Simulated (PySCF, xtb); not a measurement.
C₂H₆FNSi, SMILES [SiH](N)(C=C)F. One conformer was computed; it need not be the lowest.

Harmonic wavenumbers (cm⁻¹) from xtb 6.7.1 with GFN2-xTB at its own minimum, in rising order: 48, 136, 163, 192, 245, 362, 432, 494, 633, 666, 702, 776, 831, 924, 935, 1015, 1034, 1281, 1422, 1518, 1672, 2335, 3042, 3071, 3108, 3486, 3520.

Task: What does ωB97X-D3(BJ)/def2-SVP in PySCF give at its own minimum? (The exact figures need the calculation; the answer reports its results.)

Result: 91, 177, 225, 289, 329, 413, 420, 525, 681, 747, 831, 894, 906, 951, 1017, 1031, 1056, 1287, 1428, 1552, 1709, 2293, 3151, 3178, 3251, 3624, 3722. Paired by order, the mean absolute difference is 68 cm⁻¹ and the zero-point energies are 48.7 and 51.1 kcal/mol.
